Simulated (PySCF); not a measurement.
H4MgOSeSi, SMILES [O]([Mg][SeH])[SiH3]. Heavy atoms are numbered as in [Mg:1]([SeH:2])[O:4][SiH3:5]. Hydrogens are named by the atom that carries them.

The structure is a stationary point at B3LYP-D3(BJ)/def2-SVP. The structure was generated by enumeration; whether it is a known compound was not checked. The values are those of a single conformer.

Calculation: PySCF with KT2/pcSseg-1.

GIAO shieldings, no solvent; atoms alike by connectivity are averaged. δ = σ(ref) − σ: ⁷⁷Se against Me2Se (σ = 1692.1 ppm); ¹H against TMS (σ = 31.47 ppm); ¹⁷O against H2O (σ = 330.4 ppm); ²⁹Si against TMS (σ = 361.9 ppm), references at their B3LYP-D3(BJ)/def2-TZVP geometries, non-relativistic.

```csv
atoms,nucleus,count,δ (ppm)
Se2 (SeH),⁷⁷Se,1,-794.1
H on Si5,¹H,3,?
H on Se2,¹H,1,-1.06
O4,¹⁷O,1,?
Si5 (SiH3),²⁹Si,1,-39.2
```

**Question.** Complete the blanks. (The exact figures need the calculation; the answer reports its results.)

**Answer.** 
- H on Si5, δ (ppm): 5.63
- O4, δ (ppm): -2.5
